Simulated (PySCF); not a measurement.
System: Si2H4, charge 1, multiplicity 2. SMILES of the parent species: [SiH2]=[SiH2]
Geometry from a B3LYP-D3(BJ)/def2-TZVP (unnamed code) optimisation:
```xyz
6

Si    -1.1190    -0.0475    -0.0088
Si     1.1190     0.0475     0.0088
H     -1.9058     1.1891    -0.1020
H     -1.7996    -1.3464     0.0730
H      1.9058    -1.1891     0.1020
H      1.7996     1.3464    -0.0730
```
Charge +1, spin multiplicity 2.

Dispersion corrections to the total energy (kcal/mol) from the dftd3 and dftd4 libraries through PySCF: D3(BJ) without and D4 with the three-body term, each with the damping fitted for the functional named.

```csv
functional,D3(BJ),D4
TPSS,-3.53,-2.76
LC-wPBE,-2.85,(withheld)
B2GP-PLYP,-3.24,(withheld)
B3LYP,-5.21,-3.41
BP86,-4.99,(withheld)
BHLYP,-4.57,-3.03
B2PLYP,-2.68,-1.41
```

### Question
Some entries are withheld; supply them.

### Answer

- LC-wPBE, D4: -2.35
- B2GP-PLYP, D4: -0.86
- BP86, D4: -2.84
